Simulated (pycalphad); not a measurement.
Source of the numbers: pycalphad with the COST 507 light-alloy database (1999); pressure 1 atm. The data set is of 1999 and partly superseded. The system is extrapolated from its subsystems; higher-order compounds may be missing. Kinetics are ignored, which matters at the lower temperatures.

How does the equilibrium phase assembly of Mg-1.92Li-0.53Cu (at.%) change on cooling from 1050 K to 350 K?


| T (K) | phases above | phases below |
|---|---|---|
| 914.4 | liquid | hcp + liquid |
| 761.7 | hcp + liquid | CUMG2 + hcp |
Changes were sought between steps of 20 K, so a narrower field can be missed.

Database names, with the compositions (at.%) that they take in these runs: CUMG2: Mg 67 Cu 33.
